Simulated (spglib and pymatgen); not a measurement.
**CePt$_{2}$Au$_{3}$ in Imm2**

Space group Imm2 (No. 44); a = 5.455 Å, b = 5.513 Å, c = 7.664 Å, α = 90.00°, β = 90.00°, γ = 90.00°

```csv
atom,site,symmetry,x,y,z
Ce,2a,mm2,0.0000,0.0000,0.9938
Pt,4d,m..,0.0000,0.2492,0.6257
Au,4c,.m.,0.2487,0.0000,0.3770
Au,2b,mm2,0.0000,0.5000,0.2509
```

All Pt atoms are moved by 0.15 Å along [001], the rest is kept.

Task: Give the symmetry of the changed crystal and its independent sites.

Result: Orthorhombic, point group mm2 (order 4, from 4), Pearson symbol oI12. Sites in one of the equivalent settings:

Space group Imm2 (No. 44); a = 5.4546 Å, b = 5.5126 Å, c = 7.6640 Å, α = 90.00°, β = 90.00°, γ = 90.00°

| atom | site | symmetry | x | y | z |
|---|---|---|---|---|---|
| Ce | 2a | mm2 | 0.0000 | 0.0000 | 0.9938 |
| Pt | 4d | m.. | 0.0000 | 0.2492 | 0.6453 |
| Au | 4c | .m. | 0.2487 | 0.0000 | 0.3770 |
| Au | 2b | mm2 | 0.0000 | 0.5000 | 0.2509 |

The structure is the DFT-relaxed one (GGA, GGA+U or r2SCAN) of Materials Project entry mp-1226653. Worked out with spglib and pymatgen to 0.01 Å.
